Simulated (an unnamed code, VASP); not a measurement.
# Cross-check of ErAl2Ge2 between VASP and the unnamed code, part 2 of 3

One calculation is typed for both programs; each brings its own data sets and cutoff. How far apart do they land?

VASP 6.6.1 and the unnamed code.

So far: The structure; the unnamed code: relaxation of cell and atoms, PBEsol, DFT+U.

In doubt: a part-filled 4f shell, where there is one, can sit in one of many states, so energies may not be the lowest and differences between runs may mislead; derivatives with an open 4f shell can jump between states, which bears on forces and vibrations.

**3. VASP: relaxation of cell and atoms, PBEsol, DFT+U**

Level of this step: PBEsol, DFT+U (Er f 6 eV), spin-polarised from a ferromagnetic start (one magnetic atom a cell); plane waves and PAW (Er, Al, Ge_d) (VASP).

The same cell, functional, mesh and smearing now go to VASP, with its own data sets and cutoff.

Lines of VASP's logs that name or quote its potential files are left out.

INCAR

```
SYSTEM = ErAl2Ge2
PREC = Accurate
ENCUT = 460
EDIFF = 1E-06
NELM = 150
ISMEAR = 1
SIGMA = 0.2
LREAL = .FALSE.
ALGO = Normal
GGA = PS
NBANDS = 37
ISPIN = 2
MAGMOM = 3 0 0 0 0
LDAU = .TRUE.
LDAUTYPE = 2
LDAUL = 3 -1 -1
LDAUU = 6 0 0
LDAUJ = 0 0 0
LDAUPRINT = 1
LASPH = .TRUE.
LMAXMIX = 6
AMIX = 0.2
BMIX = 1E-04
AMIX_MAG = 0.8
BMIX_MAG = 1E-04
LORBIT = 11
LWAVE = .FALSE.
LCHARG = .FALSE.
KPAR = 4
IBRION = 2
NSW = 60
ISIF = 3
EDIFFG = -0.01
```

POSCAR

```
ErAl2Ge2
1.0
    4.2222385088      0.0000000000      0.0000000000
   -2.1111192544      3.6565658095      0.0000000000
    0.0000000000      0.0000000000      6.5660841500
Er Al Ge
1 2 2
Direct
    0.0000000000      0.0000000000      0.0000000000
    0.6666666700      0.3333333300      0.3540781800
    0.3333333300      0.6666666700      0.6459218200
    0.6666666700      0.3333333300      0.7433358600
    0.3333333300      0.6666666700      0.2566641400
```

KPOINTS

```
Automatic mesh
0
Gamma
5 5 3
0 0 0
```

Potentials, in the order of the species: Er, Al and Ge_d (PBE family, release 64).

On the command line:

```bash
$ mpirun -np 4 vasp_std
```

What it wrote:

```text
[banner, memory and clock lines left out]
running    4 mpi-ranks, on    1 nodes
 distrk:  each k-point on    1 cores,    4 groups
 distr:  one band on    1 cores,    1 groups

 POSCAR found type information on POSCAR ErAlGe
 POSCAR found :  3 types and       5 ions
|                                                                             |
|               ----> ADVICE to this user running VASP <----                  |
|                                                                             |
|     You enforced a specific xc type in the INCAR file but a different       |
|     [... a line on the potential file left out ...]
|     I HOPE YOU KNOW WHAT YOU ARE DOING!                                     |
|                                                                             |

 LDA part: xc-table for (Slater+PW92), standard interpolation
 POSCAR, INCAR and KPOINTS ok, starting setup
 FFT: planning ... GRIDC
 FFT: planning ... GRID_SOFT
 FFT: planning ... GRID
 WAVECAR not read
 entering main loop
       N       E                     dE             d eps       ncg     rms          rms(c)
DAV:   1     0.491743015553E+03    0.49174E+03   -0.21036E+04  2573   0.636E+03
DAV:   2     0.930809967781E+02   -0.39866E+03   -0.37867E+03  2658   0.111E+03
DAV:   3    -0.697297770981E+01   -0.10005E+03   -0.97535E+02  2109   0.237E+02
DAV:   4    -0.182646381493E+02   -0.11292E+02   -0.11031E+02  3054   0.100E+02
DAV:   5    -0.200869877749E+02   -0.18223E+01   -0.18047E+01  3392   0.271E+01    0.491E+01
DAV:   6    -0.220403932223E+02   -0.19534E+01   -0.13524E+01  3352   0.558E+01    0.358E+01
DAV:   7    -0.260568144843E+02   -0.40164E+01   -0.18357E+01  2518   0.164E+02    0.465E+01
DAV:   8    -0.215834850408E+02    0.44733E+01   -0.14102E+01  3080   0.799E+01    0.168E+01
DAV:   9    -0.226163982355E+02   -0.10329E+01   -0.16494E+00  3192   0.209E+01    0.186E+01
DAV:  10    -0.230618084475E+02   -0.44541E+00   -0.23110E-01  3407   0.110E+01    0.173E+01
[... 130 further cycles ...]
DAV: 141    -0.245842930482E+02   -0.22868E-03   -0.11207E-03  3200   0.403E-01    0.332E-01
DAV: 142    -0.245857661123E+02   -0.14731E-02   -0.69161E-04  3193   0.266E+00    0.285E-01
DAV: 143    -0.245872898286E+02   -0.15237E-02   -0.35153E-04  2863   0.314E+00    0.258E-01
DAV: 144    -0.245882146661E+02   -0.92484E-03   -0.47670E-04  3414   0.163E+00    0.313E-01
DAV: 145    -0.245892194328E+02   -0.10048E-02   -0.17615E-03  3068   0.472E+00    0.226E-01
DAV: 146    -0.245901708778E+02   -0.95145E-03   -0.46969E-04  3354   0.245E+00    0.193E-01
DAV: 147    -0.245906226875E+02   -0.45181E-03   -0.56195E-04  3420   0.150E+00    0.207E-01
DAV: 148    -0.245908179959E+02   -0.19531E-03   -0.18585E-04  3216   0.698E-01    0.208E-01
DAV: 149    -0.245908567470E+02   -0.38751E-04   -0.78334E-05  2738   0.155E-01    0.214E-01
DAV: 150    -0.245908931295E+02   -0.36382E-04   -0.12248E-05  1740   0.251E-01
|                                                                             |
|           W    W    AA    RRRRR   N    N  II  N    N   GGGG   !!!           |
|           W    W   A  A   R    R  NN   N  II  NN   N  G    G  !!!           |
|           W    W  A    A  R    R  N N  N  II  N N  N  G       !!!           |
|           W WW W  AAAAAA  RRRRR   N  N N  II  N  N N  G  GGG   !            |
|           WW  WW  A    A  R   R   N   NN  II  N   NN  G    G                |
|           W    W  A    A  R    R  N    N  II  N    N   GGGG   !!!           |
|                                                                             |
|     The electronic self-consistency was not achieved in the given           |
|     number of steps (NELM). The forces and other quantities evaluated       |
|     might not be reliable so examine the results carefully. If you find     |
|     spurious results, we suggest increasing NELM, if you were close to      |
|     convergence or switching to a different ALGO or adjusting the           |
|     density mixing parameters otherwise.                                    |
|                                                                             |

   1 F= -.24590893E+02 E0= -.24594891E+02  d E =-.245909E+02  mag=     2.8843
[... from here on, the cycles between the ionic steps are left out ...]
   7 F= -.24603499E+02 E0= -.24607928E+02  d E =-.289299E-02  mag=     2.9070
   8 F= -.24603613E+02 E0= -.24608198E+02  d E =-.300732E-02  mag=     2.9083
   9 F= -.24603788E+02 E0= -.24608266E+02  d E =-.318201E-02  mag=     2.9078
  10 F= -.24603791E+02 E0= -.24608271E+02  d E =-.318479E-02  mag=     2.9078
  11 F= -.24603821E+02 E0= -.24608366E+02  d E =-.301034E-04  mag=     2.9074
  12 F= -.24603851E+02 E0= -.24608428E+02  d E =-.606288E-04  mag=     2.9073
  13 F= -.24603851E+02 E0= -.24608441E+02  d E =-.603991E-04  mag=     2.9071
  14 F= -.24603851E+02 E0= -.24608457E+02  d E =-.597653E-04  mag=     2.9072
 curvature:  -3.78 expect dE=-0.143E-02 dE for cont linesearch -0.930E-03
 ZBRENT: bisectioning
 opt :   1.0638  next Energy=   -24.603880 (dE=-0.891E-04)
 bond charge predicted
       N       E                     dE             d eps       ncg     rms          rms(c)
DAV:   1    -0.246039495285E+02   -0.98294E-04   -0.55151E-04  2712   0.689E-01    0.235E-01
DAV:   2    -0.246038614890E+02    0.88039E-04   -0.10464E-03  2840   0.804E-01    0.203E-01
DAV:   3    -0.246038565815E+02    0.49075E-05   -0.15885E-04  2850   0.355E-01    0.688E-02
DAV:   4    -0.246038440728E+02    0.12509E-04   -0.64807E-05  2784   0.231E-01    0.348E-02
DAV:   5    -0.246038373982E+02    0.66746E-05   -0.17527E-05  3456   0.592E-02    0.370E-02
DAV:   6    -0.246038373661E+02    0.32143E-07   -0.16926E-06  1548   0.122E-02
  15 F= -.24603837E+02 E0= -.24608450E+02  d E =-.465122E-04  mag=     2.9072
 curvature:  -0.12 expect dE=-0.159E-05 dE for cont linesearch -0.564E-06
 trial: gam=-0.09311 g(F)=  0.804E-05 g(S)=  0.531E-05 ort = 0.314E-04 (trialstep = 0.115E+01)
 search vector abs. value=  0.931E-05
 reached required accuracy - stopping structural energy minimisation
```

(Continued in part 3 of 3.)

[Lines on the potential files, build, host, timing and source positions are cut from VASP's logs without a mark.]

[Logs are printed without paths, hosts, clocks, repeated set-up lines and the standing remarks that a program may print on its own settings, such as how far it seeks lower states.]

[Hosts, paths, dates, database ids (printed as entryN), source tags and the programs' standing remarks are cut or masked in the printed files.]
